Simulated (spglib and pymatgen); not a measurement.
# Sr(BiO2)2 in C2/m

Space group C2/m (No. 12); a = 19.5764 Å, b = 4.3391 Å, c = 6.2094 Å, α = γ = 90.00°, β = 95.59°

| atom | site | symmetry | x | y | z |
|---|---|---|---|---|---|
| Sr | 4i | m | 0.2384 | 0.0000 | 0.2564 |
| Bi | 4i | m | 0.0797 | 0.5000 | 0.2747 |
| Bi | 4i | m | 0.0976 | 0.0000 | 0.8260 |
| O | 4i | m | 0.0933 | 0.0000 | 0.1737 |
| O | 4i | m | 0.2983 | 0.5000 | 0.1423 |
| O | 4i | m | 0.3204 | 0.0000 | 0.5926 |
| O | 4i | m | 0.4099 | 0.0000 | 0.0678 |

### Question
Expand the sites to the full conventional cell.

### Answer
28 atoms, in fractional coordinates:

```csv
atom,x,y,z
Sr,0.2384,0.0000,0.2564
Sr,0.2616,0.5000,0.7436
Sr,0.7384,0.5000,0.2564
Sr,0.7616,0.0000,0.7436
Bi,0.0797,0.5000,0.2747
Bi,0.4203,0.0000,0.7253
Bi,0.5797,0.0000,0.2747
Bi,0.9203,0.5000,0.7253
Bi,0.0976,0.0000,0.8260
Bi,0.4024,0.5000,0.1740
Bi,0.5976,0.5000,0.8260
Bi,0.9024,0.0000,0.1740
O,0.0933,0.0000,0.1737
O,0.4067,0.5000,0.8263
O,0.5933,0.5000,0.1737
O,0.9067,0.0000,0.8263
O,0.2017,0.0000,0.8577
O,0.2983,0.5000,0.1423
O,0.7017,0.5000,0.8577
O,0.7983,0.0000,0.1423
O,0.1796,0.5000,0.4074
O,0.3204,0.0000,0.5926
O,0.6796,0.0000,0.4074
O,0.8204,0.5000,0.5926
O,0.0901,0.5000,0.9322
O,0.4099,0.0000,0.0678
O,0.5901,0.0000,0.9322
O,0.9099,0.5000,0.0678
```

The structure is the DFT-relaxed one (GGA, GGA+U or r2SCAN) of Materials Project entry mp-29048. Worked out with spglib and pymatgen to 0.01 Å.
